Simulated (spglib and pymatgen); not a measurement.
Space group Pbcn (No. 60); a = 8.175 Å, b = 8.390 Å, c = 7.001 Å, α = β = γ = 90.00°

```
atom  site  symmetry       x       y       z
----  ----  --------  ------  ------  ------
Pb      8d         1  0.1834  0.1588  0.0533
C       4c       .2.  0.0000  0.5196  0.2500
O       4c       .2.  0.0000  0.6745  0.2500
O       8d         1  0.1299  0.4424  0.1942
F       8d         1  0.1128  0.1134  0.3990
```

**Question.** How many optical modes are there at Γ, of which symmetry, and which show in IR and Raman spectra?

**Answer.** Point group mmm, 32 atoms in the primitive cell, 96 modes. Γ = 11Ag + 13B1g + 11B2g + 13B3g + 11Au + 13B1u + 11B2u + 13B3u. Acoustic: B1u + B2u + B3u. IR active: 12B1u + 10B2u + 12B3u. Raman active: 11Ag + 13B1g + 11B2g + 13B3g. Silent: 11Au. (Labels as in phonopy's character tables, standard setting.)

The structure is the DFT-relaxed one (GGA, GGA+U or r2SCAN) of Materials Project entry mp-555946. By spglib and pymatgen, symprec 0.01 Å.
